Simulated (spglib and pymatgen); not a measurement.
Simulated powder pattern, Fe Kα, λ = 1.93735 Å (kinematic, ideal powder, no thermal factors, no anomalous dispersion; the 14 strongest lines at most, above 1 %, up to 2θ = 90°):

```tsv
2θ (°)	I/Imax (%)
24.28	36
40.17	61
47.49	4.0
49.74	100
58.11	87
72.99	19
78.23	7.6
86.75	48
```

Question: To which candidate does the pattern belong?
(A) K2LiCoF6, Fm-3m (No. 225), a = b = c = 8.0514 Å, α = β = γ = 90.00°
(B) K2LiAlF6, Fm-3m (No. 225), a = b = c = 7.9787 Å, α = β = γ = 90.00°
(C) K2LiInF6, Fm-3m (No. 225), a = b = c = 8.3974 Å, α = β = γ = 90.00°
(D) K2LiScF6, Fm-3m (No. 225), a = b = c = 8.2896 Å, α = β = γ = 90.00°

Answer: B, K2LiAlF6, Fm-3m (No. 225), a = b = c = 7.9787 Å, α = β = γ = 90.00°

Other candidates: K2LiScF6, DFT-relaxed, Materials Project mp-1111110; K2LiCoF6, DFT-relaxed, Materials Project mp-1111150; K2LiInF6, DFT-relaxed, Materials Project mp-1111671.

The structure is the DFT-relaxed one (GGA, GGA+U or r2SCAN) of Materials Project entry mp-9839. Analysis: spglib and pymatgen, 0.01 Å.
